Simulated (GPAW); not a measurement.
**GeHCCl (chair-type functionalised monolayer): G0W0 with GPAW, start to end**

Aim: the G0W0 gap of GeHCCl (chair-type functionalised monolayer) on PBE, step by step.

Calculated with GPAW 26.7.0; PBE and many-body steps on it, plane waves.

Report form: the programs' logs are mostly left out.

### Step 1. The structure

The cell holds 4 atoms: 1 C, 1 Ge, 1 H and 1 Cl. Its edges and angles: a = 3.121 Å, b = 3.121 Å, c = 14.800 Å, α = 90.0°, β = 90.0°, γ = 120.0°. Vacuum lies along c.

The start is a generated structure, not a measured one.

### Step 2. Relaxation

This step: GPAW 26.7.0; DFT, PBE, plane waves, PAW.

A relaxation at this level of theory: leftover forces would pass straight into the levels.

File run.py:

```python
import json
import numpy as np
from gpaw.mpi import world
from ase import Atoms
from ase.constraints import FixSymmetry
from ase.filters import FrechetCellFilter
from ase.optimize import BFGS
from gpaw import GPAW, PW, FermiDirac

atoms = Atoms(['C', 'Ge', 'H', 'Cl'],
    cell=[[3.1213162000, 0.0000000000, 0.0000000000],
      [-1.5606581000, 2.7031391224, 0.0000000000],
      [0.0000000000, 0.0000000000, 14.8000000000]],
    scaled_positions=[[0.3333333333, 0.6666666667, 0.5579436936],
      [0.6666666667, 0.3333333333, 0.5148941442],
      [0.3333333333, 0.6666666667, 0.6281126126],
      [0.6666666667, 0.3333333333, 0.3718873874]],
    pbc=(True, True, False))
atoms.set_constraint(FixSymmetry(atoms))
atoms.calc = GPAW(mode=PW(700),
    xc='PBE',
    kpts={'size': (9, 9, 1), 'gamma': True},
    occupations=FermiDirac(0.02),
    convergence={'density': 1e-5},
    txt='relax.txt')
steps = []
opt = BFGS(FrechetCellFilter(atoms, mask=[1, 1, 0, 0, 0, 1]), logfile='bfgs.log')
opt.attach(lambda: steps.append([atoms.get_potential_energy(), atoms.cell[:], atoms.positions.copy(), atoms.get_forces()]))
converged = opt.run(fmax=0.03, steps=50)
res = {'converged': bool(converged), 'steps': steps, 'cell': atoms.cell[:], 'frac': atoms.get_scaled_positions()}

if world.rank == 0:
    with open('result.json', 'w') as f:
        json.dump(res, f, default=lambda x: x.tolist())
```

The run is started by

```
$ mpirun -n 4 gpaw python run.py
```

Run time: 69 s. Hardware: 4 MPI ranks of Arm Neoverse V1, shared host; peak memory 1.1 GiB; 4.6 min of CPU time.

Relaxation path:

| step | energy less that of the first step (eV) | largest force (eV/Å) |
| --- | --- | --- |
| 1 | 0.0000 | 2.3490 |
| 2 | -0.1448 | 0.5372 |
| 3 | -0.2864 | 1.0096 |
| 4 | -0.4601 | 1.2354 |
| 5 | -0.5023 | 0.9537 |
| 6 | -0.5225 | 0.3812 |
| 7 | -0.5295 | 0.3981 |
| 8 | -0.5361 | 0.3817 |
| 9 | -0.5389 | 0.1503 |
| 10 | -0.5393 | 0.0311 |
| 11 | -0.5394 | 0.0072 |

The atoms that moved most (Å):

| atom | dx | dy | dz | length |
| --- | --- | --- | --- | --- |
| C1 | 0.000 | 0.000 | -0.034 | 0.034 |
| H3 | 0.000 | 0.000 | 0.033 | 0.033 |
| Ge2 | 0.000 | 0.000 | 0.016 | 0.016 |
| Cl4 | 0.000 | 0.000 | -0.016 | 0.016 |

Final coordinates:

```xyz
4
Lattice="3.3471 0.0000 0.0000 -1.6735 2.8986 0.0000 0.0000 0.0000 14.8000" Properties=species:S:1:pos:R:3
C     0.0000    1.9324    8.2237
Ge    1.6735    0.9662    7.6365
H     0.0000    1.9324    9.3295
Cl    1.6735    0.9662    5.4883
```

### Step 3. Ground state

The ground-state density comes first.

File run.py:

```python
import json
import numpy as np
from gpaw.mpi import world
from ase import Atoms
from gpaw import GPAW, PW, FermiDirac

atoms = Atoms(['C', 'Ge', 'H', 'Cl'],
    cell=[[3.3470619965, 0.0000000000, 0.0000000000],
      [-1.6735309982, 2.8986407170, 0.0000000000],
      [0.0000000000, 0.0000000000, 14.8000000000]],
    scaled_positions=[[0.3333333333, 0.6666666667, 0.5556540156],
      [0.6666666667, 0.3333333333, 0.5159826722],
      [0.3333333333, 0.6666666667, 0.6303707059],
      [0.6666666667, 0.3333333333, 0.3708299633]],
    pbc=(True, True, False))
calc = GPAW(mode=PW(600),
    xc='PBE',
    kpts={'size': (12, 12, 1), 'gamma': True},
    occupations=FermiDirac(0.001),
    nbands=-8,
    convergence={'density': 1e-6, 'bands': -3},
    maxiter=100,
    txt='gs.txt')
atoms.calc = calc
res = {'energy': atoms.get_potential_energy()}
kpts = calc.get_ibz_k_points()
res['kpts'] = kpts
res['eigenvalues'] = [calc.get_eigenvalues(kpt=k) for k in range(len(kpts))]
res['n_electrons'] = calc.get_number_of_electrons()
calc.write('gs.gpw')

if world.rank == 0:
    with open('result.json', 'w') as f:
        json.dump(res, f, default=lambda x: x.tolist())
```

The run is started by

```
$ mpirun -n 4 gpaw python run.py
```

Run time: 11 s. Hardware: 4 MPI ranks; peak memory 0.82 GiB.

Numbers from this step:

```yaml
total_energy: -19.48 eV
gap: 2.532 eV
k_of_the_valence_top: 0, 0, 0
k_of_the_conduction_bottom: 0, 0, 0
least_direct_gap: 2.532 eV
```

The gap is direct, at Γ.

### Step 4. Empty states on the mesh, 9×9×1 mesh, 243 bands

The sums over transitions need many empty states on a uniform mesh; this step solves for them.

File run.py:

```python
import json
import numpy as np
from gpaw.mpi import world
from gpaw import GPAW

calc = GPAW('gs.gpw').fixed_density(kpts={'size': (9, 9, 1), 'gamma': True},
    nbands=283,
    convergence={'bands': 243},
    txt='nscf.txt')
calc.write('full.gpw', mode='all')
res = {}
kpts = calc.get_ibz_k_points()
res['kpts'] = kpts
res['eigenvalues'] = [calc.get_eigenvalues(kpt=k) for k in range(len(kpts))]
res['n_electrons'] = calc.get_number_of_electrons()

if world.rank == 0:
    with open('result.json', 'w') as f:
        json.dump(res, f, default=lambda x: x.tolist())
```

The run is started by

```
$ mpirun -n 4 gpaw python run.py
```

Run time: 2.8 min. Hardware: 4 MPI ranks; peak memory 1.4 GiB.

Numbers from this step:

```
gap                                                           : 2.532 eV
k of the valence top                                          : 0, 0, 0
k of the conduction bottom                                    : 0, 0, 0
least direct gap                                              : 2.532 eV
k points computed                                             : 12
lowest point of the top converged band, above the valence top : 77.9664 eV
```

On this mesh the gap is 2.532 eV.

### Step 5. Screening and self-energy, 9×9×1 mesh, 108 bands, screening to 48 eV

G0W0 replaces the xc potential by the self-energy, built once from these orbitals. Only a window of levels is corrected, while the sums run over the empty bands that the input names.

This step: G0W0 on PBE, plane waves, PAW.

File run.py:

```python
import json
import numpy as np
from gpaw.mpi import world
from gpaw.response.g0w0 import G0W0

gw = G0W0('full.gpw',
    filename='gw',
    kpts=[0],
    bands=(6, 10),
    ecut=48,
    nbands=108,
    truncation='2D',
    integrate_gamma='sphere',
    q0_correction=True,
    frequencies={'type': 'nonlinear', 'domega0': 0.15, 'omega2': 15.0},
    eta=0.1,
    nblocksmax=True)
gw.calculate()
res = {mode: {k: v for k, v in r.items() if k != 'sigma_eskwn'}
       for mode, r in gw.all_results.items()}

if world.rank == 0:
    with open('result.json', 'w') as f:
        json.dump(res, f, default=lambda x: x.tolist())
```

The run is started by

```
$ mpirun -n 4 gpaw python run.py
```

The job ended after 94 s (4 MPI ranks; peak memory 1.8 GiB).

Numbers from this step:

- G0W0 gap on the points computed: 4.898 eV
- least direct G0W0 gap on the computed points: 4.898 eV
- Z at the valence top: 0.7935
- Z at the conduction bottom: 0.8269
- starting gap on the mesh: 2.532 eV
- k of the valence top: 0, 0, 0
- k of the conduction bottom: 0, 0, 0

The gap on the mesh goes from 2.53 eV to 4.90 eV, a correction of +2.37 eV.

Limits: finite bands, cutoff and mesh; no spin-orbit coupling. v1 is the top filled band, c1 the lowest empty one. The levels before and after the correction (eV, zero at the valence-band top of each column):

|  | conduction bottom | valence top |
| --- | --- | --- |
| Kohn-Sham | 2.53 | 0.00 |
| G0W0 | 4.90 | 0.00 |

|  | level | energy (eV) |
| --- | --- | --- |
| Kohn-Sham | Γ v2-v1 | 0.000 |
| Kohn-Sham | Γ c1 | 2.532 |
| Kohn-Sham | Γ c2 | 3.752 |
| G0W0 | Γ v2-v1 | 0.000 |
| G0W0 | Γ c1 | 4.899 |
| G0W0 | Γ c2 | 5.652 |

### Step 6. Where the time went

Times are wall times on 4 MPI ranks of Arm Neoverse V1, shared host, good to a factor of about two.

| step | time | share | memory (GiB) |
| --- | --- | --- | --- |
| relaxation | 69 s | 20 % | 1.1 |
| ground state | 11 s | 3 % | 0.82 |
| empty states on the mesh | 2.8 min | 49 % | 1.4 |
| screening and self-energy | 94 s | 28 % | 1.8 |

### Step 7. What came out

| Item | Value |
| --- | --- |
| PBE gap | 2.53 eV, direct |
| G0W0 gap on the mesh | 4.90 eV |
| GW settings | 9×9×1 mesh, 108 bands, screening to 48 eV, full frequency, Hilbert transform |
| known limits | not at the basis limit; no spin-orbit coupling |

G0W0 moves the gap on the mesh from 2.53 eV to 4.90 eV (+2.37 eV), with Z of 0.79 and 0.83 at the edges. Only 1 of the mesh's irreducible points was corrected, so a valley elsewhere could overtake. The dearest step here is «empty states on the mesh». Bands and cutoff are finite, so the gap is not at the basis limit. The miss can reach some tenths of an eV and take either sign; the mesh is an error of its own. These stock PAW sets were not made for GW; the filled d or f shell of Ge lies in the frozen core, which bears on start and correction. In the G0W0 run levels were corrected at 1 k point alone, so a gap called «on the mesh» is the least over those, and an edge elsewhere would be missed. The many-body steps are scalar-relativistic: spin-orbit coupling is not in them.

[Paths, hosts, dates, memory and timing lines, banners, echoed tables and standing remarks are left out of the program output.]

[Logs are printed without paths, hosts, clocks, repeated set-up lines and the standing remarks that a program may print on its own settings, such as how far it seeks lower states.]

[Runs of the session that timed out or met a known fault of the program may be left out.]

[Hosts, paths, dates, database ids (printed as entryN), source tags and the programs' standing remarks are cut or masked in the printed files.]
